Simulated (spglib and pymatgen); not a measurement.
Simulated powder pattern, Fe Kα, λ = 1.93735 Å (kinematic, ideal powder, no thermal factors, no anomalous dispersion; the 14 strongest lines at most, above 1 %, up to 2θ = 90°):

```
2θ (°)  I/Imax (%)
------  ----------
21.92           78
27.88           91
30.02           14
43.85           23
44.70           13
49.33          100
53.51           61
54.59           33
57.62          9.3
64.41          8.4
68.11         10.0
68.75           27
75.74           23
79.21          8.7
```

### Question
Which structure gives this pattern?
(A) Mg3MnH7, P6₃/mmc (No. 194), a = b = 4.6424 Å, c = 10.1888 Å, α = β = 90.00°, γ = 120.00°
(B) Rb3MgH5, I4/mcm (No. 140), a = b = 8.0247 Å, c = 12.3239 Å, α = β = γ = 90.00°
(C) Mg(BH4)2, P4₂nm (No. 102), a = b = 5.6491 Å, c = 6.0408 Å, α = β = γ = 90.00°
(D) Cs3MnH5, I4/mcm (No. 140), a = b = 8.3399 Å, c = 12.5638 Å, α = β = γ = 90.00°

### Answer
A, Mg3MnH7, P6₃/mmc (No. 194), a = b = 4.6424 Å, c = 10.1888 Å, α = β = 90.00°, γ = 120.00°

Other candidates: Mg(BH4)2, DFT-relaxed, Materials Project mp-1192119; Rb3MgH5, DFT-relaxed, Materials Project mp-643712; Cs3MnH5, DFT-relaxed, Materials Project mp-643706.

The structure is the DFT-relaxed one (GGA, GGA+U or r2SCAN) of Materials Project entry mp-643573. Analysis: spglib and pymatgen, 0.01 Å.
